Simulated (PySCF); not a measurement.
Gas-phase reaction: 2 B + 6 NH = 2 BH₃ + 3 N₂

Energies from PySCF, thermal terms from the rigid-rotor harmonic-oscillator model, ideal gas at 1 bar. The comparison is the NASA 1993 polynomial table, which mixes measured and estimated data. † marks an energy on the PBE0/def2-TZVP geometry and frequencies; other levels use their own. 6-31G* has spherical d functions here. Open shells (unrestricted): B (multiplicity 2), NH (multiplicity 3); the rest are closed-shell singlets. Spin-orbit splitting is ignored; it lowers the true energy and changes the entropy of B. B3LYP is the form with VWN-RPA correlation. The table's entry may be an old estimate for NH, BH₃ (not checked at source).

B3LYP/6-31G* gives ΔH°(298 K) = -3034.1 kJ.

**Question.** What does M06-2X/def2-TZVP† give, and where does the table lie?

**Answer.** M06-2X/def2-TZVP†: -3102.8 kJ. Table: -3048.8 kJ.
